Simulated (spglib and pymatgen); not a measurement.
YbGa6: tetragonal, a = 6.0231 Å, b = 6.0231 Å, c = 7.6787 Å, α = 90.00°, β = 90.00°, γ = 90.00°.

Problem. Compute d for (211) and (-2 -1 3) and their interplanar angle.

Solution. d(211) = 2.542 Å, d(-2 -1 3) = 1.855 Å, angle between normals 114.2°; both lie in the zone [1 -2 0].

Problem. Give the spacings of the planes (1 -2 1) and (-2 3 1) and the angle between them.

Solution. d(1 -2 1) = 2.542 Å, d(-2 3 1) = 1.632 Å, angle between normals 147.6°; both lie in the zone [-5 -3 -1].

Problem. Give the spacings of the planes (1 -1 1) and (322) and the angle between them.

Solution. d(1 -1 1) = 3.724 Å, d(322) = 1.532 Å, angle between normals 69.5°; both lie in the zone [-4 1 5].

Coordinates from mp-1104639 of the Materials Project (computed, not measured). Worked out with spglib and pymatgen to 0.01 Å.
